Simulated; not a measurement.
**What GeH2 (model cell, started as CdI2 type) distorts into**

Wanted: the energy along a soft mode of GeH2 (model cell, started as CdI2 type) and the structure at the end.

Main program and level: unnamed code; DFT PBEsol, scalar-relativistic, plane waves, PAW.

The structure was built from a prototype and need not be the compound's stable phase.

## (1) Set-up

The structure is trigonal, space group P-3m1 (No. 164). Conventional cell: a = 3.264 Å, b = 3.264 Å, c = 2.887 Å, α = 90.00°, β = 90.00°, γ = 120.00°. Ge has 6 H at 1.99 Å nearest. Nearest to H lie 3 Ge at 1.99 Å. Farther neighbours are not listed.

## (2) The dispersion

The cell comes from relaxations at this level that are not shown. Stability and thermal properties need the whole zone. Linear response on a 3×3×4 q mesh gives force constants as far as a supercell of that size would.

The input, input.yaml:

```yaml
crystal:
  lattice:
    - [3.2636993612, 0.0, 0.0]
    - [-1.6318496806, 2.8264465571, 0.0]
    - [0.0, 0.0, 2.887496109]
  atoms:
    - { symbol: Ge, position: [0.0, 0.0, 0.0] }
    - { symbol: H, position: [0.3333333333, 0.6666666667, 0.2221277422] }
    - { symbol: H, position: [0.6666666667, 0.3333333333, 0.7778722578] }
kpoints:
  mp_grid: { grid: [12, 12, 16] }
hamiltonian:
  xc: pbesol
scf:
  occupations: { method: methfessel_paxton, width: 0.15 }
output:
  eigenvalues: true
phonons:
  method: dfpt
  qmesh: [3, 3, 4]
  temperatures: { t_max: 1000, t_step: 50 }
  qpath:
    path:
      - [[0.0, 0.0, 0.0], [0.5, 0.0, 0.0], [0.33333333, 0.33333333, 0.0], [0.0, 0.0, 0.0], [0.0, 0.0, 0.5], [0.5, 0.0, 0.5], [0.33333333, 0.33333333, 0.5], [0.0, 0.0, 0.5]]
      - [[0.5, 0.0, 0.5], [0.5, 0.0, 0.0]]
      - [[0.33333333, 0.33333333, 0.5], [0.33333333, 0.33333333, 0.0]]
    npoints: 10
```

Started as:

```console
> dft run input.yaml --threads 4 --pin off --max-ram 7168MiB --backend cpu --events-out ev --progress --plain --runs-dir out
```

Numbers of over 12 decimals in the logs are rounded to 6 here.

Output:

```text
Warning: phonons: the dynamical matrix that this run interpolates holds no multipole term above the dipole-dipole one, and a site of this crystal is no centre of inversion, so its interpolated transverse optical and acoustic branches and sound speeds can stay off near Gamma, and the density of states and the thermodynamics with them. What a run solves at a wave vector of phonons.qpoints, Gamma apart, where the deck admits one, is free of this, and under fd what a larger phonons.supercell samples
Engine: dft, aarch64-unknown-linux-gnu
Pseudopotentials: kind: paw
Pseudopotential: Ge, paw, valence charge 14, recommended cutoff 420 eV (normal), Ge.paw
Pseudopotential: H, paw, valence charge 1, recommended cutoff 420 eV (normal), H.paw
Functional definition: PBEsol
  exchange = pbesol_x
  correlation = pbesol_c
Crystal: 3 atoms, lattice volume = 26.636 Å³
Basis set: ecut = 420 eV, 525 PW (Γ), exchange–correlation on 48×48×40 points (8 copies of the dense FFT grid, shifted against one another)
Bands: 12, of which v1, the nominal top of the filled ones, is band 8 counted from 1 (7 counted from 0)
Symmetry: 12 space group operations
k-points: 255 of 2304
Non-local potential: Ge, projectors of the file, l = 0: 2, l = 1: 2, l = 2: 3, l = 3: 1
Non-local potential: H, projectors of the file, l = 0: 2, l = 1: 1
PAW form: soft (Blöchl's): semilocal exchange-correlation on the pseudo side does not see the compensation charge
PAW frozen core: Ge, regenerated for the run's functional, and the local potential with it (the file was generated under x = pbe(κ = 0.804, μ = 0.219515), c = pbe(β = 0.066725))
PAW one-centre angular grid: Ge, 590 points (default); XC on 64 Gauss nodes
PAW one-centre angular grid: H, 110 points (default); XC on 64 Gauss nodes
Initial density: superposition of atomic densities (neutral atoms: chi_scale 0, normalization atom), corrected by the library's trained network
Initial wavefunctions: pseudopotential atomic-orbital guess
Functional: x = pbesol(κ = 0.804, μ = 0.123457), c = pbesol(β = 0.046)
SCF iter   1: F=—  HF=-4283.290627 eV  |F-HF|=—  |Δ(HF+E_count)|=         —  Δρ=3.81e-3  dr2=1.68e-3  ethr=1.77e-3  ⟨swp⟩=4.8  Hψ=15362  notcnv=0
preconditioner: auto → none  [metal: Δε(μ)=0.025 eV  Ē_g=23.492 eV  σ=0.150 eV  W_gap=0.14  n_scr=8 (ndim 8)  ℏωp=28.8 eV  f_vac=0.000  D(μ)=0.40/eV (n_scr^D=0)  sad-step TF]
SCF iter   2: F=—  HF=-4283.289962 eV  |F-HF|=—  |Δ(HF+E_count)|=   6.65e-4  S|Δr|=    0.00e0  Δρ=1.89e-3  dr2=4.29e-4  ethr=1.05e-5  ⟨swp⟩=2.1  Hψ=6936  notcnv=0
SCF iter   3: F=—  HF=-4283.289941 eV  |F-HF|=—  |Δ(HF+E_count)|=   2.11e-5  S|Δr|=    0.00e0  Δρ=3.93e-4  dr2=2.46e-5  ethr=2.68e-6  ⟨swp⟩=1.0  Hψ=3022  notcnv=0
SCF iter   4: F=—  HF=-4283.289936 eV  |F-HF|=—  |Δ(HF+E_count)|=   5.19e-6  S|Δr|=    0.00e0  Δρ=7.21e-5  dr2=8.45e-7  ethr=1.54e-7  ⟨swp⟩=2.0  Hψ=4991  notcnv=0
SCF iter   5: F=—  HF=-4283.289936 eV  |F-HF|=—  |Δ(HF+E_count)|=   3.95e-7  S|Δr|=    0.00e0  Δρ=1.28e-5  dr2=1.57e-8  ethr=5.28e-9  ⟨swp⟩=2.0  Hψ=5020  notcnv=0
SCF iter   6: F=—  HF=-4283.289936 eV  |F-HF|=—  |Δ(HF+E_count)|=   5.80e-8  S|Δr|=    0.00e0  Δρ=2.22e-6  dr2=1.21e-9  ethr=9.80e-11  ⟨swp⟩=2.0  Hψ=5052  notcnv=0
SCF iter   7: F=—  HF=-4283.289936 eV  |F-HF|=—  |Δ(HF+E_count)|=  6.18e-11  S|Δr|=    0.00e0  Δρ=5.06e-7  dr2=4.29e-11  ethr=7.59e-12  ⟨swp⟩=2.1  Hψ=3750  notcnv=0
SCF iter   8: F=-4283.289936 eV  HF=-4283.289936 eV  |F-HF|=1.82e-12  |Δ(HF+E_count)|=  1.46e-11  S|Δr|=    0.00e0  Δρ=2.89e-8  dr2=1.86e-13  ethr=1.00e-12  ⟨swp⟩=5.3  Hψ=11389  notcnv=0
SCF 1 converged in 8 iterations: F = -4283.289936 eV  dr2 = 1.86e-13
  greatest PAW one-centre occupation: 0.998 electrons in one spin orbital (limit 2), on the Ge atom at site 0 (counted from 0), in its partial waves of l = 2
Initial density: read from a saved state, or passed on in memory by an earlier SCF of this step, an earlier step, the calling program or the single point that the run made first
iter 1 solved again at ethr=1.63e-8 eV; its pass at ethr=3.10e-3 eV (dr2=2.61e-6 eV) is discarded
SCF iter   1: F=—  HF=-4283.289936 eV  |F-HF|=—  |Δ(HF+E_count)|=         —  Δρ=1.05e-7  dr2=1.81e-12  ethr=1.63e-8  ⟨swp⟩=3.0  Hψ=23671  notcnv=0
eigensolver tolerance schedule: the retry pair's looser diagonalisation over-reported the residual by 1442541.75 of it (diagonalisation noise at an unbounded share of the residual, at the tolerance the schedule requests for it); recorded, not acted on — ethr = c·dr2/N_el stays at c = 1.0e-1
preconditioner: auto → none  [metal: Δε(μ)=0.052 eV  Ē_g=23.538 eV  σ=0.150 eV  W_gap=0.28  n_scr=8 (ndim 8)  ℏωp=28.8 eV  f_vac=0.000  D(μ)=0.38/eV (n_scr^D=0)]
SCF iter   2: F=—  HF=-4283.289936 eV  |F-HF|=—  |Δ(HF+E_count)|=   8.33e-8  S|Δr|=    0.00e0  Δρ=7.04e-8  dr2=1.11e-12  ethr=1.00e-12  ⟨swp⟩=4.3  Hψ=11764  notcnv=0
SCF iter   3: F=-4283.289936 eV  HF=-4283.289936 eV  |F-HF|=3.64e-12  |Δ(HF+E_count)|=    0.00e0  S|Δr|=    0.00e0  Δρ=3.90e-8  dr2=3.55e-13  ethr=1.00e-12  ⟨swp⟩=1.0  Hψ=7152  notcnv=0
SCF 2 converged in 3 iterations: F = -4283.289936 eV  dr2 = 3.55e-13
phonons: the bands overlap, so this run is a metal and interpolates without the dipole-dipole term. If the crystal is really an insulator or semiconductor, its LO-TO splitting is missing
NSCF: frozen V_eff on 255 k-points
NSCF: frozen V_eff on 632 k-points
DFPT response loops at q = (0, 0, 0) (fractional): preconditioner auto → Kerker (q_TF=auto, 2.506 Å⁻¹) (partly filled bands, converged f_vac=0.000); β = 1.00, the filter's whole step (`scf.mixing.beta` (0.50) is not read by the response loops under this deck's `scf.mixing.preconditioner`; to damp them name `kerker` or `kerker_dos`, under which they read `scf.mixing.beta`, and type it under 1.00, their step now; both keys bind the ground state too); Broyden in place of MSR1
NSCF: frozen V_eff on 2496 k-points
DFPT response loops at q = (0, 0, 0.25) (fractional): mixed as the last ones told, above
NSCF: frozen V_eff on 1264 k-points
DFPT response loops at q = (0, 0, -0.5) (fractional): mixed as the last ones told, above
NSCF: frozen V_eff on 2496 k-points
DFPT response loops at q = (0, 0.333333, 0) (fractional): mixed as the last ones told, above
NSCF: frozen V_eff on 2496 k-points
DFPT response loops at q = (0, 0.333333, 0.25) (fractional): mixed as the last ones told, above
NSCF: frozen V_eff on 2496 k-points
DFPT response loops at q = (0, 0.333333, -0.5) (fractional): mixed as the last ones told, above
NSCF: frozen V_eff on 2496 k-points
DFPT response loops at q = (0, 0.333333, -0.25) (fractional): mixed as the last ones told, above
NSCF: frozen V_eff on 2328 k-points
DFPT response loops at q = (0.333333, 0.333333, 0) (fractional): mixed as the last ones told, above
NSCF: frozen V_eff on 4608 k-points
DFPT response loops at q = (0.333333, 0.333333, 0.25) (fractional): mixed as the last ones told, above
NSCF: frozen V_eff on 2328 k-points
DFPT response loops at q = (0.333333, 0.333333, -0.5) (fractional): mixed as the last ones told, above
SCF converged after 8 iterations
Stability not checked: this state was not tested for a lower state beside it, because cold or Methfessel-Paxton smearing, or corrected tetrahedra, fill the levels in a way that the test cannot read (fill_not_monotonic; see scf.lower_state_search)
Free energy (F): -4283.289936 eV
Harris-Foulkes:  -4283.289936 eV  (|F-HF|=1.82e-12)
Internal energy: -4283.290214 eV  (E = F + TS)
E sigma→0 (E₀):  -4283.290005 eV
Entropy (-TS):   0.000279 eV (0.093 meV/atom)
Fermi energy:    7.956976 eV
--- Per-component energies (eV) ---
  E_band       = -151.878483
  E_kinetic    = 136.511624
  E_local      = -2346.587014  (includes V_loc(G=0)·N_el)
  E_nonlocal   = 419.670836
  E_hartree    = 1016.965019
  E_xc         = -92.493868
  E_vxc        = -87.483150  (∫ρ·V_xc dr)
  E_paw        = -1976.536777  (= ΣΔE_a)
  E_vpaw       = -307.919288  (= ΣTr[D̂ρ^β])
  E_aug_tail   = -0.001551  (compensation charges beyond the density's cutoff)
  E_ewald      = -1441.736420
  E_core_change = 0.917936  (= ΣΔE_core)
  E_smearing   = 0.000279  (= −TS)
  E_closure    = 0.000000  (closes the sum)
  Σ components = -4283.289936   (vs F -4283.289936, Δ=0.00e0)
--- Band table (eV; the first three rows and the last of 255) ---
  k-point 0: bands = [... 4 lower, -16.6360, -5.3447, 8.0037, 12.1042, 12.1042, 12.1877, 15.1904, 16.3476]
  k-point 1: bands = [... 4 lower, -16.6375, -5.2817, 7.7576, 12.1626, 12.1626, 12.2219, 14.3098, 17.2980]
  k-point 2: bands = [... 4 lower, -16.6417, -5.0936, 7.0437, 12.3125, 12.3349, 12.3349, 13.5286, 17.4823]
  k-point 254: bands = [... 4 lower, -16.5968, 2.9055, 3.4293, 3.4293, 6.1384, 9.8960, 9.8960, 21.1261]
--- Phonons (Γ-DFPT): 4 representative perturbations + reference (Σ response iterations 15) ---
  ASR residual: 1.504e-5 → 0.000e0 eV/Å²; symmetrization residual: 6.180e-7 eV/Å²
  ASR residual per site (eV/Å²): 1.50e-5 7.21e-7 7.21e-7
  Γ frequencies (cm⁻¹): -523.45 -523.45 0.00 0.00 0.00 531.77 929.71 929.71 931.17
--- Phonons (arbitrary-q DFPT): 10 irreducible q on the 3×3×4 mesh ---
  q = [0.0000, 0.0000, 0.0000] (star 1, of the zone-centre solve; hermiticity 5.84e-7, symmetrization 2.92e-12): -523.45 -523.45 0.00 0.00 0.00 531.77 929.71 929.71 931.17
  q = [0.0000, 0.0000, 0.2500] (star 2, 4 solved perturbations in 3488 linear systems a pass and spin channel, the states on 1248 of 2304 k-point pairs; hermiticity 1.65e-7, symmetrization 6.59e-12): -356.19 -356.19 83.13 83.13 88.45 644.47 890.18 899.87 899.87
  q = [0.0000, 0.0000, -0.5000] (star 1, 4 solved perturbations in 1774 linear systems a pass and spin channel, the states on 632 of 2304 k-point pairs; hermiticity 1.48e-5, symmetrization 7.40e-6): -256.25 -256.25 135.34 163.12 163.12 752.40 802.20 802.20 843.56
  q = [0.0000, 0.3333, 0.0000] (star 6, 6 solved perturbations on 1248 of 2304 k-point pairs; hermiticity 9.92e-8, symmetrization 2.15e-12): -90.73 25.17 124.24 381.37 424.21 516.27 719.43 839.50 895.60
  q = [0.0000, 0.3333, 0.2500] (star 6, 6 solved perturbations on 1248 of 2304 k-point pairs; hermiticity 1.31e-7, symmetrization 4.90e-12): -120.07 -117.33 107.69 280.32 400.20 530.01 771.96 823.57 895.93
  q = [0.0000, 0.3333, -0.5000] (star 6, 6 solved perturbations on 1248 of 2304 k-point pairs; hermiticity 1.04e-7, symmetrization 9.20e-13): -107.75 -96.60 142.35 368.94 423.50 476.86 760.33 814.95 880.65
  q = [0.0000, 0.3333, -0.2500] (star 6, 6 solved perturbations on 1248 of 2304 k-point pairs; hermiticity 8.19e-8, symmetrization 5.19e-12): -92.51 -89.57 136.86 256.17 467.07 517.60 774.36 814.06 871.84
  q = [0.3333, 0.3333, 0.0000] (star 2, 4 solved perturbations in 3152 linear systems a pass and spin channel, the states on 1164 of 2304 k-point pairs; hermiticity 7.95e-8, symmetrization 2.90e-8): -731.24 31.02 111.13 111.13 479.41 479.41 745.91 797.52 797.52
  q = [0.3333, 0.3333, 0.2500] (star 4, 4 solved perturbations in 6208 linear systems a pass and spin channel, the states on 2304 of 2304 k-point pairs; hermiticity 5.44e-8, symmetrization 3.64e-8): -455.95 27.38 27.38 100.79 387.27 387.27 690.69 842.85 842.85
  q = [0.3333, 0.3333, -0.5000] (star 2, 4 solved perturbations in 3152 linear systems a pass and spin channel, the states on 1164 of 2304 k-point pairs; hermiticity 4.32e-6, symmetrization 2.16e-6): -307.26 -193.63 -193.63 202.06 258.23 258.23 545.48 838.00 838.00
  sum rule: each row above includes the acoustic sum rule's correction from the zone centre's row sums; it moved no ω² by more than (0.44 cm⁻¹)²
  mesh force constants: q→R imaginary residual 0.00e0; ASR residual 1.504e-5 → 0.000e0 eV/Å²; symmetrization residual 3.997e-15 eV/Å²
  interpolated dispersion: 93 rows × 9 modes
  density of states and harmonic sums: on the 24×24×24 q-mesh, interpolated from the force constants of a 3×3×4 supercell (no non-analytic term)
  largest difference from the sums on the solved wave vectors: F 5.67e-3 eV, S 1.60e-5 and C_V 7.88e-6 eV/K
  zero-point energy: 0.227906 eV/cell   skipped modes (ω ≤ 0): 2364, of them read as no rigid motion or as one in doubt: 2361 (1.781e0 modes/cell left out, lowest -731.24 cm⁻¹)   left out of the sums: 1.98e-1 of the cell's modes: C_V's classical limit lies that fraction below 3 k_B per atom; for a crystal, a wire or a layer, F and S can be off by more, and a phonons.interpolated_qmesh denser along its periods is the remedy for the sampling
```

Elapsed: 4.2 min, on 4 threads of Arm Neoverse V2, shared host; peak memory 1.9 GiB.

This step gave:

```yaml
volume_per_atom: 8.879 Å³
gap_on_the_k_mesh: 0 eV
sum_rule_residual_before_enforcement: 1.50e-5 eV/Å²
lowest_frequency_on_the_path: -731.2 cm⁻¹
point_group: -3m
highest_frequency_on_the_path_or_at_a_solved_wavevector: 936.7 cm⁻¹
highest_optical_mode_at_the_zone_centre_no_lo_to_term: 931.2 cm⁻¹
lowest_optical_zone_centre_mode: -523.5 cm⁻¹
lowest_mode_on_the_q_mesh_acoustic_modes_at_gamma_apart: -731.2 cm⁻¹
```

Frequencies (cm⁻¹) solved at each irreducible wavevector; negative means imaginary. Frequencies by wavevector, by row:

```tsv
q in reciprocal lattice units	star	mode 1	mode 2	mode 3	mode 4	mode 5	mode 6	mode 7	mode 8	mode 9
0 0 0	1	-523.5	-523.5	0	0	0	531.8	929.7	929.7	931.2
0 0 0.25	2	-356.2	-356.2	83.1	83.1	88.5	644.5	890.2	899.9	899.9
0 0 -0.5	1	-256.2	-256.2	135.3	163.1	163.1	752.4	802.2	802.2	843.6
0 0.3333 0	6	-90.7	25.2	124.2	381.4	424.2	516.3	719.4	839.5	895.6
0 0.3333 0.25	6	-120.1	-117.3	107.7	280.3	400.2	530	772	823.6	895.9
0 0.3333 -0.5	6	-107.8	-96.6	142.3	368.9	423.5	476.9	760.3	815	880.6
0 0.3333 -0.25	6	-92.5	-89.6	136.9	256.2	467.1	517.6	774.4	814.1	871.8
0.3333 0.3333 0	2	-731.2	31	111.1	111.1	479.4	479.4	745.9	797.5	797.5
0.3333 0.3333 0.25	4	-455.9	27.4	27.4	100.8	387.3	387.3	690.7	842.9	842.9
0.3333 0.3333 -0.5	2	-307.3	-193.6	-193.6	202.1	258.2	258.2	545.5	838	838
```

Interpolated from a 3×3×4 q mesh. The phonon branches at the labelled points (cm⁻¹):

```tsv
point	branch 1	branch 2	branch 3	branch 4	branch 5	branch 6	branch 7	branch 8	branch 9
Γ	-524	-524	0	0	0	532	930	930	931
halfway	-169	44	120	215	387	566	724	901	912
M	-270	-52	52	299	516	537	704	816	834
halfway	-562	37	44	173	462	572	714	805	831
K	-731	31	111	111	479	479	746	798	798
halfway	-166	42	137	201	469	517	692	877	919
Γ	-524	-524	0	0	0	532	930	930	931
halfway	-356	-356	83	83	88	644	890	900	900
A	-256	-256	135	163	163	752	802	802	844
halfway	-128	81	127	390	404	534	803	814	871
L	-309	-88	144	281	374	572	646	823	871
halfway	-321	-125	118	248	294	428	601	841	849
H	-307	-194	-194	202	258	258	546	838	838
halfway	-136	104	121	400	406	474	764	811	886
A	-256	-256	135	163	163	752	802	802	844
jump to L	-309	-88	144	281	374	572	646	823	871
halfway	-222	-80	84	286	416	558	680	813	873
M	-270	-52	52	299	516	537	704	816	834
jump to H	-307	-194	-194	202	258	258	546	838	838
halfway	-456	27	27	101	387	387	691	843	843
K	-731	31	111	111	479	479	746	798	798
```

The phonon branches as a text plot (rows in cm⁻¹):

```
    902 |******      **********      ****     ***   ****
    832 |    * **** * *        **********************************
    763 |  * **   ****  *       ***  **         *  *           **
    693 |   *  ***   ***       *   *   *       *  *   *****  **
    624 |            **      **     *   ***  **  *  **     **
    554 |****  **** *   *****          **  **   *   *******
    485 |    ***** *   *             **  *              ***    **
    415 |   **    * *   *            **   *    **     **     **
    346 |     *      **             * ****   *****  **      *
    276 |  *   **                  *   ********  ** ********
    207 |   *    *     *          *        ***    **       *
    137 |  ***    *******      ************   ********      *  **
     68 | *** ***** ******* ***     **         **     *****  ****
     -1 |**  *    ***    ****                *               *
    -71 |    ****    **            *  ****    *  *  *******
   -140 |   * *        *           ****   ** * ****        **
   -210 |             *           *        ** *   **  ***
   -279 |  *   *        *      ***     **   **      **   **
   -349 |       *        *    *          ***               **
   -418 | *              *   *
   -488 |**          *    * *                                *
   -557 |        *         *                                  *
   -627 |
   -696 |         ***                                          **
         Γ     M   K       Γ     A      L   H     A|L    M|H    K
```

Symmetry leaves 10 wavevectors to solve. The lowest mode among them, the acoustic zeros apart, lies at q = (0.333, 0.333, 0) and is imaginary, 731.2i cm⁻¹, so the energy falls along it.

## (3) The mode frozen in, largest atomic shift 0 Å

The mode followed lies at Γ with frequency 523.5i cm⁻¹ and is 2-fold degenerate, one of the unstable modes though not the softest. At small amplitude the distorted cell has space group no. 5 by a symmetry search on the positions. The undistorted cell that holds it gives the zero of energy on the same k mesh.

input.yaml, the sections that differ from step 2:

```yaml
output:
  forces: true
  stress: true
  eigenvalues: true
# crystal, kpoints, hamiltonian, scf: as in step 2
# phonons: removed
```

Output:

```text
[...]
Crystal: 3 atoms, lattice volume = 26.636 Å³
Basis set: ecut = 420 eV, 525 PW (Γ), exchange–correlation on 48×48×40 points (8 copies of the dense FFT grid, shifted against one another)
Bands: 12, of which v1, the nominal top of the filled ones, is band 8 counted from 1 (7 counted from 0)
Symmetry: 12 space group operations
[...]
k-points: 255 of 2304
[...]
--- Band table (eV; the first three rows and the last of 255) ---
  k-point 0: bands = [... 4 lower, -16.6353, -5.3447, 8.0037, 12.1043, 12.1043, 12.1877, 15.1905, 16.3476]
  k-point 1: bands = [... 4 lower, -16.6368, -5.2817, 7.7576, 12.1627, 12.1627, 12.2219, 14.3098, 17.2980]
  k-point 2: bands = [... 4 lower, -16.6410, -5.0936, 7.0437, 12.3125, 12.3350, 12.3350, 13.5287, 17.4823]
  k-point 254: bands = [... 4 lower, -16.5961, 2.9055, 3.4293, 3.4293, 6.1384, 9.8960, 9.8960, 21.1262]
[key lines of the parts left out:]
SCF converged after 5 iterations
Free energy (F): -4283.289936 eV
Fermi energy:    7.957001 eV
P = ⅓ Tr σ = 0.0002 GPa (0.002 kbar)
```

It took 0.91 s on 4 threads; peak memory 0.35 GiB; 3 s of CPU time.

This step gave:

| Quantity | Value |
| --- | --- |
| pressure | 1.87e-4 GPa |
| energy from the undistorted cell | 0 meV/atom |

The run ends at a pressure of 0.00 GPa.

(Continued in part 2 of 3.)

[Logs are printed without paths, hosts, clocks, repeated set-up lines and the standing remarks that a program may print on its own settings, such as how far it seeks lower states.]

[Hosts, paths, dates, database ids (printed as entryN), source tags and the programs' standing remarks are cut or masked in the printed files.]
